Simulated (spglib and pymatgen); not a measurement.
## CsGeBr₃: a form to analyse

```cif
data_Br9Cs3Ge3
_chemical_formula_sum 'Cs3 Ge3 Br9'
_space_group_name_H-M_alt 'R3m :H'
_space_group_IT_number 160
_space_group_name_Hall 'R 3 -2"'
_cell_length_a 7.93857
_cell_length_b 7.93857
_cell_length_c 10.00491
_cell_angle_alpha 90.000
_cell_angle_beta 90.000
_cell_angle_gamma 120.000
loop_
_atom_site_label
_atom_site_type_symbol
_atom_site_symmetry_multiplicity
_atom_site_Wyckoff_symbol
_atom_site_fract_x
_atom_site_fract_y
_atom_site_fract_z
_atom_site_occupancy
Cs1 Cs 3 a 0.00000 0.00000 0.00130 1
Ge1 Ge 3 a 0.00000 0.00000 0.47708 1
Br1 Br 9 b 0.01546 0.50773 0.01320 1
```

Q: With the formal charges Cs +1, Ge +2, Br -1, give the electrostatic site potentials and the Ewald energy per formula unit.

A: Ewald energy -31.96 eV per CsGeBr3 (-3083 kJ/mol). Potentials: Cs (3a) -6.81 V, Ge (3a) -16.00 V, Br (9b) 8.37 V (zero of potential: the cell average). This is the point-charge term alone, without repulsion, polarisation or covalency.

The structure is the DFT-relaxed one (GGA, GGA+U or r2SCAN) of Materials Project entry mp-1068340. Worked out with spglib and pymatgen to 0.01 Å.
